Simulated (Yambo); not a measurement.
Yambo run on ZnO (zinc blende, space group F-43m, No. 216). The wavefunctions come from this Quantum ESPRESSO step (PBE, PseudoDojo standard norm-conserving files, scalar-relativistic):

```
&CONTROL
  calculation = 'nscf'
  pseudo_dir = './pseudo'
  outdir = './out'
/
&SYSTEM
  ibrav = 0
  nat = 2
  ntyp = 2
  ecutwfc = 84.0
  ecutrho = 336.0
  occupations = 'fixed'
  force_symmorphic = .true.
  nbnd = 62
/
&ELECTRONS
  conv_thr = 2e-09
  diago_full_acc = .true.
  diago_thr_init = 1e-08
/
ATOMIC_SPECIES
O 15.9990 O.upf
Zn 65.3800 Zn.upf
CELL_PARAMETERS angstrom
  0.000000000000   2.279255000000   2.279255000000
  2.279255000000   0.000000000000   2.279255000000
  2.279255000000   2.279255000000   0.000000000000
ATOMIC_POSITIONS crystal
O   0.250000000000   0.250000000000   0.250000000000
Zn   0.000000000000   0.000000000000   0.000000000000
K_POINTS automatic
6 6 6 0 0 0
```

Yambo input:

```
rim_cut
gw0
dyson
el_el_corr
HF_and_locXC
ppa
em1d
RandQpts= 1000000
RandGvec= 1 Ry
EXXRLvcs= 84 Ry
VXCRLvcs= 336 Ry
Chimod= "HARTREE"
% BndsRnXp
 5 | 61 |
%
NGsBlkXp= 10 Ry
% LongDrXp
 1.0 | 1.0 | 1.0 |
%
PPAPntXp= 27.2114 eV
% GbndRnge
 1 | 61 |
%
GTermKind= "BG"
DysSolver= "n"
ExtendOut
% QPkrange
 1 | 1 | 13 | 14 |
 4 | 4 | 13 | 14 |
 13 | 13 | 13 | 14 |
%
```

k points by index: 1 = Γ, 4 = L, 13 = X.

Resulting energies as the program prints them:

```
#    K-point    Band    Eo [eV]    E [eV]    E-Eo [eV]    Vxc [eV]    Vnlxc [eV]    Sc|Eo [eV]    Sc|E [eV]    dSc/dw|Eo [eV]    Re(Z)    Im(Z)
#
    1    13    0.000000    -0.761932    -0.761932    -25.10474    -30.77936    4.698410    4.912689    -7.651479    0.780524    -0.001259
    1    14    0.759504    0.978841    0.219337    -12.59174    -9.063939    -3.263033    -3.308459    -5.633843    0.828472    -0.001015
    4    13    -0.803123    -1.678184    -0.875061    -23.80599    -29.77232    4.842576    5.091269    -7.732283    0.778719    -0.001310
    4    14    5.571923    6.155033    0.583111    -12.72932    -7.642759    -4.377140    -4.503448    -5.895110    0.821934    0.001069
    13    13    -2.227805    -3.295559    -1.067754    -21.77338    -28.07794    4.928006    5.236805    -7.868446    0.775696    -0.001469
    13    14    5.312627    5.618303    0.305677    -12.02207    -7.727156    -3.928521    -3.989241    -5.403578    0.834321    -0.001051
```
(The two width columns are left out.) Convergence of these settings isn't established.

Geometry of the Materials Project entry, not relaxed at this level.

This is not the ordinary phase of the substance.
